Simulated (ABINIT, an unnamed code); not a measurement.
An ABINIT input for a self-consistent single point of Ta₃N (P1, 4 atoms in the cell) (DFT, PBEsol, plane waves, norm-conserving pseudopotentials (PseudoDojo nc-sr-04 PBEsol standard)):

```
# Ta3N, PseudoDojo nc-sr-04 PBEsol standard
pp_dirpath "./"
pseudos "Ta.upf, N.upf"
acell 3*1.0 Angstrom
rprim
         2.9715760000    0.0000000000    0.0000000000
        -1.4857880000    2.5734600000    0.0000000000
         0.0000000000    0.0000000000    7.3736570000
natom 4
ntypat 2
znucl 73 7
typat 1 1 1 2
xcart
        -1.3955546090    2.5582019557    3.6417902030
        -0.0150034872    1.7252887594    1.2313785980
         1.4793084785    0.8002302543    6.1505811398
         2.9028271035    0.0631964572    0.0367355592
      Angstrom
ecut 1143 eV
ixc -116133
occopt 3
tsmear 0.00367493
nband 29
kptopt 1
ngkpt 8 8 3
nshiftk 1
shiftk 0 0 0
nstep 60
tolvrs 1.0e-11
prtwf 0
prtden 0
enunit 1
```

Give the unnamed-code input for the same structure, mesh, smearing and functional.

This is the input that was run; spellings and numerical settings could be chosen otherwise.

Input for the unnamed code:
```yaml
crystal:
  lattice:
    - [2.971576, 0.000000, 0.000000]
    - [-1.485788, 2.573460, 0.000000]
    - [0.000000, 0.000000, 7.373657]
  atoms:
    - { symbol: Ta, position: [0.027401, -0.005929, 0.493892] }
    - { symbol: Ta, position: [0.330159, 0.670416, 0.166997] }
    - { symbol: Ta, position: [0.653297, 0.310955, 0.834129] }
    - { symbol: N, position: [-0.010857, 0.024557, 0.004982] }
basis:
  ecutwfc: 420.0
kpoints:
  mp_grid: { grid: [8, 8, 3] }
hamiltonian:
  xc: pbesol
  pseudopotentials: { paw: { folder: ./paw }, kind: paw }
scf:
  occupations: { method: fermi_dirac, width: 0.1 }
output:
  forces: true
  eigenvalues: true
  stress: true
```

Basis, cutoffs, solver keys and any potentials are the target program's own. This input uses DFT, PBEsol, plane waves, PAW files made with PBE.

The starting cell comes from a database of computed structures (which also holds hypothetical and non-ambient phases and stackings), without a prior relaxation at this level. Its atoms were displaced at random from the sites of space group no. 164. For this run, on top of that: lattice scaled by 0.98.
